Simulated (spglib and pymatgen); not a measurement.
TlPHO3 in P2₁/c

Space group P2₁/c (No. 14); a = 5.7585 Å, b = 8.4470 Å, c = 8.0171 Å, α = γ = 90.00°, β = 94.79°

| atom | site | symmetry | x | y | z |
|---|---|---|---|---|---|
| Tl | 4e | 1 | 0.0415 | 0.7564 | 0.0932 |
| H | 4e | 1 | 0.4405 | 0.1458 | 0.1934 |
| P | 4e | 1 | 0.4788 | 0.4506 | 0.1254 |
| O | 4e | 1 | 0.2243 | 0.4671 | 0.1617 |
| O | 4e | 1 | 0.5818 | 0.2832 | 0.1279 |
| O | 4e | 1 | 0.3533 | 0.0552 | 0.2484 |

Problem. Describe the stacking of atomic layers parallel to (110) and the surface mesh of an ideal cut.

Solution. Surface mesh 8.017 Å × 10.223 Å, angle 92.7°, area 81.87 Å². The stacking repeats (up to a lateral shift) every 4.747 Å. Layers (atoms within 0.1 Å grouped), per mesh:

```json
[
 {"layer": "1", "height (Å)": "0.00", "atoms": "P", "gap to next (Å)": "0.31"},
 {"layer": "2", "height (Å)": "0.31", "atoms": "O", "gap to next (Å)": "0.33"},
 {"layer": "3", "height (Å)": "0.64", "atoms": "O2 Tl2 H", "gap to next (Å)": "0.25"},
 {"layer": "4", "height (Å)": "0.89", "atoms": "O", "gap to next (Å)": "0.24"},
 {"layer": "5", "height (Å)": "1.13", "atoms": "O", "gap to next (Å)": "0.49"},
 {"layer": "6", "height (Å)": "1.62", "atoms": "O H", "gap to next (Å)": "0.29"},
 {"layer": "7", "height (Å)": "1.90", "atoms": "P", "gap to next (Å)": "0.27"},
 {"layer": "8", "height (Å)": "2.17", "atoms": "P", "gap to next (Å)": "0.29"},
 {"layer": "9", "height (Å)": "2.46", "atoms": "H O", "gap to next (Å)": "0.49"},
 {"layer": "10", "height (Å)": "2.95", "atoms": "O", "gap to next (Å)": "0.24"},
 {"layer": "11", "height (Å)": "3.19", "atoms": "O", "gap to next (Å)": "0.25"},
 {"layer": "12", "height (Å)": "3.44", "atoms": "Tl2 H O2", "gap to next (Å)": "0.33"},
 {"layer": "13", "height (Å)": "3.77", "atoms": "O", "gap to next (Å)": "0.31"},
 {"layer": "14", "height (Å)": "4.08", "atoms": "P", "gap to next (Å)": "0.67"}
]
```

Coordinates from mp-1190230 of the Materials Project (computed, not measured). By spglib and pymatgen, symprec 0.01 Å.
